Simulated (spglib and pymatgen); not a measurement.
## Ca3ScCoO6: one structure

A powder of Ca3ScCoO6 is trigonal.

Simulated powder pattern, Cu Kα, λ = 1.54184 Å (kinematic, ideal powder, no thermal factors, no anomalous dispersion; the 18 strongest lines at most, above 1 %, up to 2θ = 90°):

```json
[
 {"2θ (°)": "19.21", "I/Imax (%)": "51"},
 {"2θ (°)": "20.11", "I/Imax (%)": "19"},
 {"2θ (°)": "31.90", "I/Imax (%)": "46"},
 {"2θ (°)": "33.60", "I/Imax (%)": "100"},
 {"2θ (°)": "40.87", "I/Imax (%)": "33"},
 {"2θ (°)": "41.58", "I/Imax (%)": "27"},
 {"2θ (°)": "44.26", "I/Imax (%)": "14"},
 {"2θ (°)": "45.53", "I/Imax (%)": "50"},
 {"2θ (°)": "47.01", "I/Imax (%)": "53"},
 {"2θ (°)": "51.79", "I/Imax (%)": "6.0"},
 {"2θ (°)": "52.41", "I/Imax (%)": "8.4"},
 {"2θ (°)": "53.91", "I/Imax (%)": "12"},
 {"2θ (°)": "55.75", "I/Imax (%)": "6.7"},
 {"2θ (°)": "59.02", "I/Imax (%)": "6.4"},
 {"2θ (°)": "60.09", "I/Imax (%)": "14"},
 {"2θ (°)": "61.47", "I/Imax (%)": "31"},
 {"2θ (°)": "68.52", "I/Imax (%)": "7.2"},
 {"2θ (°)": "70.64", "I/Imax (%)": "16"}
]
```

Problem. Assign Miller indices and find the cell.

Solution. Centring R, a = b = 9.2384 Å, c = 10.5915 Å, α = β = 90.00°, γ = 120.00°. Lines: 19.21° (1 1 -2 0), 20.11° (0 1 -1 2), 31.90° (1 1 -2 3), 33.60° (3 0 -3 0), 40.87° (0 2 -2 4), 41.58° (1 3 -4 1), 44.26° (3 1 -4 2), 45.53° (2 1 -3 4), 47.01° (2 2 -4 3), 51.79° (0006), 52.41° (4 1 -5 0), 53.91° (1 3 -4 4), 55.75° (1 1 -2 6), 59.02° (1 4 -5 3)+(4 1 -5 3), 60.09° (3 3 -6 0), 61.47° (3 2 -5 4), 68.52° (0 5 -5 4), 70.64° (6 0 -6 0). The structure behind the pattern has space group R-3c, hexagonal axes (No. 167); the lines alone need not fix it.

Structure: Materials Project mp-561991, relaxed with DFT. Worked out with spglib and pymatgen to 0.01 Å.
